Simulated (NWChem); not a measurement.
```json
[
 {"": "A", "SMILES": "N[Si](CF)(N)F", "formula": "CH6F2N2Si", "geometry optimised at": "B3LYP/6-31G* (spherical d)"},
 {"": "B", "SMILES": "N[Si@H](O)[SiH3]", "formula": "Si2NH7O", "geometry optimised at": "B3LYP/6-31G* (spherical d)"},
 {"": "C", "SMILES": "F[Si](CN)(N)F", "formula": "CH6F2N2Si", "geometry optimised at": "B3LYP/6-31G* (spherical d)"},
 {"": "D", "SMILES": "B(OC=C)(F)F", "formula": "C2H3BF2O", "geometry optimised at": "B3LYP/6-31G* (spherical d)"}
]
```

### Question
Rank by dipole moment, lowest first, as NWChem gives it at PBE/def2-TZVP. Flexible species stand in one conformer each, which need not be the lowest.

### Answer
B (0.62 D), D (1.63 D), C (2.23 D), A (2.56 D)
